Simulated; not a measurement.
**Variants of one calculation on BaSn3S4 (P1, 8 atoms in the cell)**

```
BaSn3S4
1.0
    4.44901     0.00000     0.00000
    0.00000     4.20507     0.00000
   -0.10178     0.00000    11.74555
Ba Sn S
1 3 4
Direct
  0.42230   0.50435   0.61250
  0.15747   0.50618   0.10473
  0.62944   0.00025   0.35731
  0.86302   0.99077   0.88025
  0.48224   0.49692   0.88251
  0.00692   0.50105   0.35269
  0.51160   0.00468   0.14867
  0.92700   0.99579   0.66134
```

Base run A: HSE06, default PAW files made with PBE, self-consistent single point.

Its settings: basis.ecutwfc = 420 eV; kpoints.mp_grid.grid = 3 3 1; kpoints.mp_grid.shift = 0.5 0.5 0.5; hamiltonian.xc = hse06; hamiltonian.pseudopotentials = {kind: paw} (the program's default PAW files); scf.occupations.method = fixed.

The starting cell comes from a database of computed structures (which also holds hypothetical and non-ambient phases and stackings), without a prior relaxation at this level. Its atoms were displaced at random from the sites of space group no. 6. The program's pressure includes its estimate of the finite-basis (Pulay) stress. The shifted mesh does not hold Γ, so a gap read on it misses any band edge there.

ΔF is the free energy per atom less that of run A. A dash stands where there is no value to compare (another energy zero or no entropy term, no result, no spin, no clean gap, or a mesh too coarse for one). Total energies depend on the potentials, the functional and any Hubbard or dispersion term, so they are compared only between runs that share all of them.

Run A gave: pressure (GPa) -1.29; largest force (eV/Å) 0.414; gap on the mesh (eV) 2.748; rough core time (s) 100.

Runs:
- B: hamiltonian.xc: hse06 → pbesol [PBEsol]
- C: hamiltonian.xc: hse06 → pbe0 [PBE0]
- D: kpoints.mp_grid.shift: 0.5 0.5 0.5 → 0 0 0.5
- E: scf.convergence.dr2_threshold: default (1e-07 eV) → 1e-06 eV
- F: scf.mixing.preconditioner: default (the program chose none) → kerker
- G: scf.mixing.algorithm: default (the program chose MSR1) → msr1
- H: scf.mixing.algorithm: default (the program chose MSR1) → broyden; scf.mixing.beta: default → 0.1

Task: What does run C change against A?

Result: The pressure moves little (-1.29 to -1.36 GPa), the largest force moves little (0.414 to 0.408 eV/Å) and the gap on the mesh goes from 2.748 to 3.420 eV.

Task: What does run D change against A?

Result: The free energy goes down by 8.9 meV/atom, the pressure goes from -1.29 to -1.40 GPa, the largest force goes from 0.414 to 0.341 eV/Å and the gap on the mesh goes from 2.748 to 2.182 eV.

```tsv
run	ΔF (meV/atom)	pressure (GPa)	largest force (eV/Å)	gap on the mesh (eV)	rough core time (s)
A	0.00	-1.29	0.414	2.748	100
B	–	-2.51	0.505	2.076	6
C	–	-1.36	0.408	3.420	100
D	-8.9	-1.40	0.341	2.182	100
E	0.00	-1.29	0.414	2.748	100
F	0.00	-1.29	0.414	2.748	90
G	0.00	-1.29	0.414	2.748	90
H	0.00	-1.29	0.414	2.748	100
```

Keys are those of the program.
